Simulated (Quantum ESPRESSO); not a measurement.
Field gradients of Ba2TaTlO6 from the PAW reconstruction of the field gradient on a scalar-relativistic PBE ground state (a modified build of Quantum ESPRESSO, JTH datasets). The input of pw.x:

```
&CONTROL
  calculation = 'scf'
  prefix = 'x'
  pseudo_dir = './pseudo'
  outdir = './out'
  tprnfor = .true.
/
&SYSTEM
  ibrav = 0
  nat = 10
  ntyp = 4
  ecutwfc = 45
  ecutrho = 180
  occupations = 'fixed'
  nbnd = 45
/
&ELECTRONS
  conv_thr = 1e-11
/
ATOMIC_SPECIES
Ba 137.327 Ba.GGA_PBE-JTH.UPF
Ta 180.948 Ta.GGA_PBE-JTH.UPF
Tl 204.380 Tl.GGA_PBE-JTH.UPF
O 15.999 O.GGA_PBE-JTH.UPF
CELL_PARAMETERS angstrom
    0.000000000000     4.264840000000     4.264840000000
    4.264840000000     0.000000000000     4.264840000000
    4.264840000000     4.264840000000     0.000000000000
ATOMIC_POSITIONS crystal
Ba     0.250000000000     0.250000000000     0.250000000000
Ba     0.750000000000     0.750000000000     0.750000000000
Ta    -0.000000000000     0.000000000000     0.000000000000
Tl     0.500000000000     0.500000000000     0.500000000000
O      0.765420000000     0.234580000000     0.234580000000
O      0.234580000000     0.765420000000     0.765420000000
O      0.234580000000     0.765420000000     0.234580000000
O      0.765420000000     0.234580000000     0.765420000000
O      0.234580000000     0.234580000000     0.765420000000
O      0.765420000000     0.765420000000     0.234580000000
K_POINTS automatic
5 5 5 0 0 0
```
The geometry is a computed Materials Project entry, not a measured one. It is Ba2TaTlO6 in Fm-3m; whether this form has been observed was not checked. Stability against distortions was not tested. The run has no spin polarisation.

Vzz is the sum of three terms, each taken along its main axis: the smooth valence density, the ions (nucleus and frozen core) with the augmentation charges of all other spheres, and the all-electron minus smooth density in the atom's own sphere. The split hangs on the datasets.  Cores are frozen. Against all-electron runs on small test molecules, this scheme's |Vzz| missed by −2 to +6 % on O.

```csv
site,smooth valence density,ions and other spheres,own sphere,Vzz (a.u.)
"O (atoms 5, 6, 7, 8, 9, 10)",-0.138,0.283,…,…
```

Some entries are withheld; supply them.


- O (atoms 5, 6, 7, 8, 9, 10), own sphere: 0.400
- O (atoms 5, 6, 7, 8, 9, 10), Vzz (a.u.): 0.545
